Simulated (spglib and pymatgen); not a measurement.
The cell below is in an arbitrary setting: basis, origin, orientation and order of atoms are not standard.

```
CELL_PARAMETERS angstrom
      8.20216     4.10108     4.10108
      0.00000    -4.10108    -4.10108
      4.10108     8.20216     4.10108
ATOMIC_POSITIONS crystal
  Ba 0.72565 0.48417 0.77599
  Ba 0.22565 0.98417 0.77599
  Fe 0.97565 0.23417 0.77599
  O  0.22963 0.47222 0.26802
  O  0.72167 0.99612 0.28395
  O  0.22963 0.48815 0.77599
  O  0.72167 0.48815 0.28395
  O  0.72167 0.98018 0.77599
  O  0.22963 0.98018 0.26802
  Ta 0.47565 0.73417 0.77599
```

Q: Determine the space group and list the independent atoms.

A: Cubic, point group m-3m, Pearson symbol cF40; the primitive cell holds 10 atoms. Sites, in one of the equivalent choices of origin:

Space group Fm-3m (No. 225); a = 8.2022 Å, b = 8.2022 Å, c = 8.2022 Å, α = 90.00°, β = 90.00°, γ = 90.00°

```csv
atom,site,symmetry,x,y,z
Ba,8c,-43m,0.2500,0.2500,0.2500
Ta,4b,m-3m,0.5000,0.5000,0.5000
Fe,4a,m-3m,0.0000,0.0000,0.0000
O,24e,4m.m,0.0000,0.0000,0.2540
```

Structure: Materials Project mp-1205671, relaxed with DFT. Analysis: spglib and pymatgen, 0.01 Å.
